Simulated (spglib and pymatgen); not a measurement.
Simulated powder pattern, Cu Kα1, λ = 1.54056 Å (kinematic, ideal powder, no thermal factors, no anomalous dispersion; the 14 strongest lines at most, above 1 %, up to 2θ = 90°):

| 2θ (°) | I/Imax (%) |
|---|---|
| 30.38 | 24 |
| 30.40 | 47 |
| 35.67 | 32 |
| 35.72 | 16 |
| 41.41 | 18 |
| 41.46 | 35 |
| 42.48 | 100 |
| 42.52 | 50 |
| 45.51 | 39 |
| 59.13 | 14 |
| 63.25 | 19 |
| 68.82 | 22 |
| 75.56 | 16 |
| 82.01 | 13 |

Q: To which candidate does the pattern belong?
A) PrNdCo10, Pmmm (No. 47), a = 3.9826 Å, b = 5.0232 Å, c = 8.7149 Å, α = β = γ = 90.00°
B) PrCoSb3, Pbcm (No. 57), a = 12.8554 Å, b = 6.2124 Å, c = 12.1702 Å, α = β = γ = 90.00°
C) NdCo3P2, Pmmn, origin choice 1 (No. 59), a = 3.7670 Å, b = 10.6600 Å, c = 12.4029 Å, α = β = γ = 90.00°
D) PrFeCo4, P-6m2 (No. 187), a = b = 5.0701 Å, c = 3.9414 Å, α = β = 90.00°, γ = 120.00°

A: A, PrNdCo10, Pmmm (No. 47), a = 3.9826 Å, b = 5.0232 Å, c = 8.7149 Å, α = β = γ = 90.00°

Other candidates: PrFeCo4, DFT-relaxed, Materials Project mp-1219989; PrCoSb3, DFT-relaxed, Materials Project mp-569153; NdCo3P2, DFT-relaxed, Materials Project mp-1197357.

Coordinates from mp-1219752 of the Materials Project (computed, not measured). (spglib and pymatgen; tolerance 0.01 Å.)
